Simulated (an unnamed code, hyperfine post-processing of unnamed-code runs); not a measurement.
# Fermi-contact shifts in LiMnF3, part 2 of 2

Aim: the shifts that the unpaired electrons of Mn give to the NMR lines of 7Li and 19F in LiMnF3 at 298 K.

DFT, r2SCAN, plane-wave PAW, default files, collinear spin, scalar-relativistic.

So far: Set-up; All moments parallel.

### Step 2. All moments parallel (continued)

Spin density in the ac plane at fractional y = 0.500, with atoms of F and Li within 0.2 Å of it.

Values in e/Å³, 7 rows by 16 columns, each cell a mean:
```
0.00 0.00 0.00 0.00 0.00 0.00 0.00 0.00 0.00 0.01 0.00 0.00 0.00 0.00 0.01 0.01
0.01 0.00 0.00 0.00 0.00 0.00 0.00 0.00 0.05 0.12 0.03 0.00 0.00 0.01 0.08 0.10
0.00 0.00 0.00 0.00 0.00 0.00 0.00 0.00 0.01 0.04 0.01 0.00 0.00 0.00 0.03 0.03
0.00 0.00 0.00 0.00 0.00 0.00 0.00 0.00 0.00 0.00 0.00 0.00 0.00 0.00 0.00 0.00
0.03 0.08 0.02 0.00 0.00 0.00 0.06 0.07 0.00 0.00 0.00 0.00 0.00 0.00 0.00 0.00
0.04 0.08 0.02 0.00 0.00 0.01 0.05 0.07 0.01 0.00 0.00 0.00 0.00 0.00 0.00 0.00
0.00 0.00 0.00 0.00 0.00 0.00 0.00 0.00 0.00 0.00 0.00 0.00 0.00 0.00 0.00 0.00
```
Columns run along a (7.7 Å), rows up along c (4.9 Å). Atoms in or near the plane, at fractional coordinates: F at (0.57, 0.75), F at (0.93, 0.75), F at (0.07, 0.25), F at (0.43, 0.25), Li at (0.25, 0.97), Li at (0.75, 0.03).

### Step 3. One ion reversed at a time

Above the ordering point the moments are not free: their couplings set the Weiss constant, which scales every shift. Reversing one ion measures these couplings, and shows at once how much of each shift that ion sends.

input.yaml

```yaml
crystal:
  lattice:
    - [7.672981, 0.0, 0.0]
    - [0.0, 3.258142, 0.0]
    - [0.0, 0.0, 4.91663]
  atoms:
    - { symbol: Mn, position: [0.5, 0.0, 0.5], spin: -4.2 }
    - { symbol: Mn, position: [0.0, 0.0, 0.5], spin: 4.2 }
    - { symbol: F, position: [0.5741715493, 0.5, 0.7452153831] }
    - { symbol: F, position: [0.9258284507, 0.5, 0.7452153831] }
    - { symbol: F, position: [0.25, 0.0, 0.737578551] }
    - { symbol: F, position: [0.75, 0.0, 0.262421449] }
    - { symbol: F, position: [0.0741715493, 0.5, 0.2547846169] }
    - { symbol: F, position: [0.4258284507, 0.5, 0.2547846169] }
    - { symbol: Li, position: [0.25, 0.5, 0.9727998322] }
    - { symbol: Li, position: [0.75, 0.5, 0.0272001678] }
magnetization:
  spin_polarized: true
kpoints:
  mp_grid: { grid: [3, 7, 5] }
scf:
  lower_state_search: "off"
  occupations: { method: fermi_dirac, width: 0.02 }
hamiltonian:
  xc: r2scan
output:
  efg:
    contact_densities: true
    quadrupole_moments_barn: { Mn: 0.33, Li: -0.0401 }
  forces: false
```

Run with:

```bash
$ dft run input.yaml --threads 4 --pin off --max-ram 8192MiB --backend cpu --events-out ev --progress --plain --runs-dir out
```

Numbers of over 12 decimals in the logs are rounded to 6 here.

Output:

```text
[a pick of lines, long numbers rounded; other set-up, energy and force rows are left out]
[...]
atom   1  Mn V_zz =    -4.086819   η = 0.9338   by run symmetry: allowed   C_q = -32.6102 MHz
[...]
atom   2  Mn V_zz =    -4.086818   η = 0.9338   by run symmetry: allowed   C_q = -32.6102 MHz
[...]
atom   3  F  V_zz =    -4.910685   η = 0.5628   by run symmetry: allowed
[...]
atom   4  F  V_zz =    -4.910685   η = 0.5628   by run symmetry: allowed
[...]
atom   5  F  V_zz =    -2.161005   η = 0.9144   by run symmetry: allowed
[...]
atom   6  F  V_zz =    -2.161005   η = 0.9144   by run symmetry: allowed
[...]
atom   7  F  V_zz =    -4.910685   η = 0.5628   by run symmetry: allowed
[...]
atom   8  F  V_zz =    -4.910685   η = 0.5628   by run symmetry: allowed
[...]
atom   9  Li V_zz =    -0.070916   η = 0.3763   by run symmetry: allowed   C_q = +0.0688 MHz
[...]
atom  10  Li V_zz =    -0.070916   η = 0.3763   by run symmetry: allowed   C_q = +0.0688 MHz
[...]
```

Elapsed: 45 s, on 4 threads of Arm Neoverse N1, shared host; peak memory 0.95 GiB; 2.9 min of CPU time.

The parallel state has -13088.8972 eV at zero smearing. Each flip reverses one ion with all its periodic images. It gives an energy and, by half the change of the contact field, the share of that set of ions in each shift at 298 K (ppm; atoms of one site can get unlike shares):

```csv
atom reversed,energy (eV),change (meV),Li,F(1),F(2)
Mn1,-13088.9032,-6.0,173,254 / 36500,17700
```

In mean-field theory Θ = ΔE (S + 1) / (6 S k_B): Θ = -16 K. Couplings between an ion and its own images are missing, and in this cell images lie no farther than 1.2 times the shortest distance between magnetic ions, so couplings that may matter are lost and this Θ is not relied on. Θ = 0 is used for the shifts.

### Step 4. The ladder of functionals

Spin transfer to the ligands hangs on how far the functional delocalises the open shell, so other levels show how much the fields depend on it.

Contact fields (T) with all moments parallel; times on 4 threads of Arm Neoverse N1, shared host. Each level takes the cutoff that its files ask for.

```csv
level,moment (μB),time,Li,F(1),F(2)
r2SCAN,10.00,42 s,0.0659,7.00,6.72
r2SCAN +U Mn 2 eV,10.00,40 s,0.0577,6.51,6.12
PBEsol +U Mn 5 eV,10.00,15 s,0.0625,5.12,4.90
```

### Step 5. Scaling to the paramagnet

The shift is δ = B · g μB (S + 1) / (3 k_B (T − Θ)) with g = 2; at 298 K and Θ = 0 K one tesla gives 5260 ppm. The anisotropy is a sum over point dipoles on the Mn ions, scaled alike; on atoms bound to Mn, spin in their own p shell adds an anisotropy that this leaves out.

```csv
site,nucleus,δ_iso (ppm),with the calculated Θ,reduced anisotropy (ppm),asymmetry
Li,7Li,346,329,1550,0.43
F(1),19F,36800,34900,-4420,0.63
F(2),19F,35400,33500,4440,0.57
```

The reduced anisotropy is δ_zz − δ_iso, with zz the principal value farthest from δ_iso. The Weiss constant adds its own doubt: exchange couplings from semilocal functionals can miss even their sign, and a Θ lower by 100 K would lower every shift by 25 %.

7Li MAS at 4.7 T (77.8 MHz), 62.5 kHz, 298 K; contact and dipolar shift alone, no orbital or quadrupolar part; lines under 1.5 % of the strongest are left out. Lines of the NMR spectrum (strongest = 100):

```csv
position (ppm),label,intensity
-1260.8,Li -2,4.2
-457.2,Li -1,38
346.4,Li centre,100
1150.0,Li +1,24
1953.5,Li +2,10
```

### Step 6. What came out

| Quantity | Value |
| --- | --- |
| spin of Mn | 2.50 |
| Weiss constant, mean field (rough, not used) | -16 K |
| 7Li contact shift at 298 K, Θ = 0 K | 346 ppm |
| 19F contact shift at 298 K, Θ = 0 K | 36800, 35400 ppm |

**Reading.** At 298 K the Mn moments shift 7Li on Li by 346 ppm, 19F on F(1) by 36800 ppm and 19F on F(2) by 35400 ppm, scaled with a pure Curie law. No measured Weiss constant is at hand, and the one from single flips is too rough to scale with, so the shifts are given for a pure Curie law; each 30 K of Θ would move them by about 10 %. The calculated Θ of -16 K would multiply them by 0.95. Over the levels shown that keep the moment, the field at Li runs from 0.0577 T (r2SCAN +U Mn 2 eV) to 0.0659 T (r2SCAN). 1 further run of this session (trial settings, or flips that did not finish) is not shown. All this holds only well above the ordering temperature and the strongest exchange, neither of which is computed. The orbital (chemical) shift and the pseudocontact shift from g anisotropy are not included. For anions bound to the magnetic ion the point-dipole anisotropy lacks the spin in their own p orbitals, and their lines are broad and relax fast. The dipole sum is for a spherical crystallite; bulk susceptibility, which broadens real lines, and quadrupolar couplings are left out.

[Logs are printed without paths, hosts, clocks, repeated set-up lines and the standing remarks that a program may print on its own settings, such as how far it seeks lower states.]

[Hosts, paths, dates, database ids (printed as entryN), source tags and the programs' standing remarks are cut or masked in the printed files.]
